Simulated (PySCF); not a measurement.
Gas-phase reaction: InCH3 + 2 C3H7 (n-propyl) = In(CH3)3 + C4H8 (cis-2-butene)

Method: PySCF energies plus ideal-gas RRHO corrections (1 bar). S°(298 K) at PBE0/def2-TZVP differs from the NASA 1993 table for C4H8 (cis-2-butene) (-6 J/mol/K); whether the harmonic model or the table's entry is off was not settled. † marks an energy on the PBE0/def2-TZVP geometry and frequencies. MP2 and CCSD(T) freeze the core. Open shells (unrestricted): C3H7 (n-propyl) (multiplicity 2); the rest are closed-shell singlets. B3LYP is the form with VWN-RPA correlation. In: scalar-relativistic def2 core potential, no spin-orbit coupling. No R ln 2 is added for the mirror-image form of C3H7 (n-propyl). Methyl groups turn as free rotors in In(CH3)3. InCH3: computed as isolated molecules; such fragments, hydroxides, amides, oligomers or adducts are transient or little studied in the gas. MP2 isn't extrapolated to the basis-set limit; its ΔH°(298 K) is -285.0 kJ in def2-SVP and -311.4 kJ in def2-TZVPP. CCSD(T) isn't extrapolated to the basis-set limit. The harmonic model lacks anharmonicity and excited electronic states, which grow with temperature; levels with a mode under 35 cm⁻¹ are left out. Internal rotation in C3H7 (n-propyl), C4H8 (cis-2-butene) is treated as a harmonic vibration of one conformer, which makes the entropy rough. Soft modes under 120 cm⁻¹ make the harmonic entropy rough for In(CH3)3.

```
level              ΔE electronic, kJ  ΔH°(298 K), kJ  ΔS°(298 K), J/K  ΔG°(600 K), kJ
-----------------  -----------------  --------------  ---------------  --------------
B3LYP/def2-TZVP†                -251            -245             -169            -143
CCSD(T)/def2-SVP†               -263            -257             -169            -155
MP2/def2-SVP†                   -291            -285             -169            -183
MP2/def2-TZVPP†                 -317            -311             -169            -210
PBE/def2-TZVP†                  -274            -268             -169            -166
PBE0/def2-SVP†                  -253            -247             -169            -145
```
ΔH° is lowest at MP2/def2-TZVPP† and highest at B3LYP/def2-TZVP†. No reference value is set beside these.
